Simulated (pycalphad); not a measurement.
All values are pycalphad results on the COST 507 light-alloy database (1999) (1 atm), not direct measurements. No gas phase is included, though pure Zn would boil below 1450 K. The database dates from 1999; later assessments differ in places, in temperatures and in the compounds included. Kinetics are ignored, which matters at the lower temperatures.

**Question.** How does the equilibrium phase assembly of Cu-0.73Zn (at.%) change on cooling from 1450 K to 370 K?

**Answer.** 
| T (K) | phases above | phases below |
|---|---|---|
| 1355.3 | liquid | fcc + liquid |
| 1354.3 | fcc + liquid | fcc |
Changes were sought between steps of 40 K, so a narrower field can be missed.
